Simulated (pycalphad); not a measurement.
Computed with pycalphad from the COST 507 light-alloy database (1999), at 1 atm. These are 1990s assessments: newer ones move some temperatures and phases. The system is extrapolated from its subsystems; higher-order compounds may be missing. Amounts are mole fractions of atoms. Kinetics are ignored, which matters at the lower temperatures.

Q: Give the equilibrium state of Al-1.679Mg-0.6616Li-8.733Cu (wt.%) at 860 K.

A: fcc, fraction 0.625, with 0.88 Mg, 0.57 Li, 1.9 Cu wt.%; liquid, fraction 0.375, with 2.9 Mg, 0.80 Li, 19.0 Cu wt.%.

Q: Give the equilibrium state of Al-1.679Mg-0.6616Li-8.733Cu (wt.%) at 380 K.

A: fcc, fraction 0.839, with 0.22 Mg, 0.07 Li, <0.01 Cu wt.%; ALCULI_T1, fraction 0.078, with no Mg, 5.6 Li, 51.1 Cu wt.%; SPHASE, fraction 0.069, with 17.1 Mg, no Li, 44.8 Cu wt.%; ALCULI_T2, fraction 0.014, with no Mg, 9.0 Li, 28.4 Cu wt.%.

Database names, with the compositions (at.%) that they take in these runs: SPHASE: Al 50 Mg 25 Cu 25; ALCULI_T1: Al 50 Li 25 Cu 25; ALCULI_T2: Al 57 Li 32 Cu 11. An entry "none" or "no" means that the model of the phase leaves that element out.
